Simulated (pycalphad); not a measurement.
CALPHAD calculation (pycalphad, COST 507 light-alloy database (1999)), 1 atm. These are 1990s assessments: newer ones move some temperatures and phases. Phase fractions are per mole of atoms.

**Question.** Give the equilibrium state of Sn-12.96Al (at.%) at 640 K.

**Answer.** 
```
T = 640.00 K, P = 101325 Pa, N = 1 mol of atoms
G = -36988 J/mol, H = 17873 J/mol, S = 85.72 J/(mol K)  (SER reference)
chemical potentials (J/mol): Sn -39236, Al -21891
phase             fraction      x(Sn)      x(Al)
LIQUID              0.9529     0.9134     0.0866
FCC_A1              0.0471   0.000355     0.9996
```

**Question.** Give the equilibrium state of Sn-12.96Al (at.%) at 460 K.

**Answer.** bct (Sn), fraction 0.875, with 0.58 Al at.%; fcc, fraction 0.125, with >99.99 Al at.%.

FCC_A1 is fcc.
